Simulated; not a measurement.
Input for the program: R-B3LYP-D3(BJ)/def2-TZVP on C4H8O (SMILES C1CCOC1).

Input for the program:
```yaml
crystal:
  periodic: [false, false, false]
  atoms:
    - {symbol: C, position_ang: [-0.94930156, 0.53320779, -0.04415964]}
    - {symbol: C, position_ang: [0.50794439, 0.94685924, -0.29317040]}
    - {symbol: C, position_ang: [1.28113583, -0.30294855, 0.13806721]}
    - {symbol: O, position_ang: [0.45077138, -1.38508484, -0.21433992]}
    - {symbol: C, position_ang: [-0.87227742, -1.00205336, 0.09979096]}
    - {symbol: H, position_ang: [-1.59486896, 0.82403426, -0.87025911]}
    - {symbol: H, position_ang: [-1.33802929, 0.98275076, 0.86863984]}
    - {symbol: H, position_ang: [0.80069997, 1.82835806, 0.27231462]}
    - {symbol: H, position_ang: [0.67610387, 1.13540828, -1.35312966]}
    - {symbol: H, position_ang: [2.23407610, -0.43236818, -0.37468688]}
    - {symbol: H, position_ang: [1.45286237, -0.29156334, 1.22565847]}
    - {symbol: H, position_ang: [-1.53630250, -1.53288673, -0.58426098]}
    - {symbol: H, position_ang: [-1.11281415, -1.30371340, 1.12953547]}
basis:
  gaussian:
    orbitals: def2-TZVP
hamiltonian:
  xc: b3lyp
  dispersion: d3bj
relax: {f_tol: 0.003, max_steps: 120}
scf: {lower_state_search: off}
```

**Question.** What total energy does the run end on?

**Answer.** -232.5587 hartree.

**Question.** How many basis functions does it have, and what does it roughly cost on one machine?

**Answer.** 203 functions; around 100 core-seconds (rough).
